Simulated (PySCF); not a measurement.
SMILES O/C=C\c1ccco1 (C₆H₆O₂) (GFN2-xTB optimised geometry):

```
14

O     -2.878    -0.402    -0.021
C     -2.159    -1.537    -0.010
C     -0.823    -1.637     0.000
C      0.101    -0.533     0.000
C      1.473    -0.533     0.000
C      1.875     0.823     0.000
C      0.733     1.558     0.000
O     -0.350     0.752     0.000
H     -2.276     0.358    -0.020
H     -2.790    -2.414    -0.010
H     -0.370    -2.614     0.006
H      2.109    -1.394     0.000
H      2.878     1.197     0.000
H      0.552     2.614     0.001
```

Method: PySCF with PBE0/def2-TZVP.

**Question.** What are the frontier orbital energies and the dipole moment?

**Answer.** HOMO-2 -8.48 eV, HOMO-1 -8.00 eV, HOMO -5.73 eV, LUMO -0.57 eV, LUMO+1 1.28 eV; dipole moment 1.40 D.

Meta-Löwdin charges at PBE0/def2-TZVP: O1 -0.45, C2 0.10, C3 -0.25, C4 0.17, C5 -0.20, C6 -0.18, C7 0.02, O8 -0.25, H9 0.35, H10 0.13, H11 0.14, H12 0.14, H13 0.14, H14 0.14.
